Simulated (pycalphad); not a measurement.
CALPHAD calculation (pycalphad, COST 507 light-alloy database (1999)), 1 atm. The data set is of 1999 and partly superseded.

Al-0.5036Zn-44.98Sn (wt.%): equilibrium cooling sequence

```json
[
 {"T (°C)": "601.6", "phases above": "LIQUID", "phases below": "FCC_A1 + LIQUID"},
 {"T (°C)": "227.4", "phases above": "FCC_A1 + LIQUID", "phases below": "BCT_A5 + FCC_A1 + LIQUID"},
 {"T (°C)": "226.6", "phases above": "BCT_A5 + FCC_A1 + LIQUID", "phases below": "BCT_A5 + FCC_A1"}
]
```

Changes were sought between steps of 40 K, so a narrower field can be missed.

FCC_A1 is fcc; BCT_A5 is bct (Sn).
